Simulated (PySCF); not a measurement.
Gas-phase reaction: BHF2 + H + SF4 → BH2F + SF5

Energies from PySCF, thermal terms from the rigid-rotor harmonic-oscillator model, ideal gas at 1 bar. S°(298 K) at PBE0/def2-TZVP differs from the NASA 1993 table for SF4 (-5 J/mol/K); whether the harmonic model or the table's entry is off was not settled. † marks an energy on the PBE0/def2-TZVP geometry and frequencies; other levels use their own. 6-31G* has spherical d functions here. Open shells (unrestricted): H (multiplicity 2), SF5 (multiplicity 2); the rest are closed-shell singlets. B3LYP is the form with VWN-RPA correlation. BH2F: computed as isolated molecules; such fragments, hydroxides, amides, oligomers or adducts are transient or little studied in the gas. The harmonic model lacks anharmonicity and excited electronic states, which grow with temperature; levels with a mode under 35 cm⁻¹ are left out.

ΔH° and ΔS° at 298 K: B3LYP/6-31G* 116 kJ, -120 J/K; B3LYP/def2-TZVP† 116 kJ, -123 J/K; HF/6-31G* 176 kJ, -124 J/K.

With the heat capacities included, give log10 K (1 bar) at 500, 800, 1200, 1400, 2500 K from B3LYP/6-31G*, B3LYP/def2-TZVP†, HF/6-31G*.


```json
[
 {"T (K)": "500", "B3LYP/6-31G*": "-18.5", "B3LYP/def2-TZVP†": "-18.6", "HF/6-31G*": "-24.9"},
 {"T (K)": "800", "B3LYP/6-31G*": "-14.0", "B3LYP/def2-TZVP†": "-14.1", "HF/6-31G*": "-18.1"},
 {"T (K)": "1200", "B3LYP/6-31G*": "-11.6", "B3LYP/def2-TZVP†": "-11.7", "HF/6-31G*": "-14.4"},
 {"T (K)": "1400", "B3LYP/6-31G*": "-10.9", "B3LYP/def2-TZVP†": "-11.0", "HF/6-31G*": "-13.3"},
 {"T (K)": "2500", "B3LYP/6-31G*": "-9.0", "B3LYP/def2-TZVP†": "-9.2", "HF/6-31G*": "-10.5"}
]
```
